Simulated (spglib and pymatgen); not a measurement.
Space group Fd-3m, origin choice 1 (No. 227); a = b = c = 8.3488 Å, α = β = γ = 90.00°

```json
[
 {"atom": "Ga", "site": "16d", "symmetry": ".-3m", "x": "0.6250", "y": "0.6250", "z": "0.6250"},
 {"atom": "Co", "site": "8a", "symmetry": "-43m", "x": "0.0000", "y": "0.0000", "z": "0.0000"},
 {"atom": "O", "site": "32e", "symmetry": ".3m", "x": "0.3865", "y": "0.3865", "z": "0.3865"}
]
```

Problem. Treat the ions as point charges Ga +3, Co +2, O -2: what are the Madelung potentials and the lattice sum per formula unit?

Solution. Ewald energy -228.52 eV per Ga2CoO4 (-22048 kJ/mol). Potentials: Ga (16d) -34.03 V, Co (8a) -25.62 V, O (32e) 25.20 V (zero of potential: the cell average). This is the point-charge term alone, without repulsion, polarisation or covalency.

Coordinates from mp-765466 of the Materials Project (computed, not measured). By spglib and pymatgen, symprec 0.01 Å.
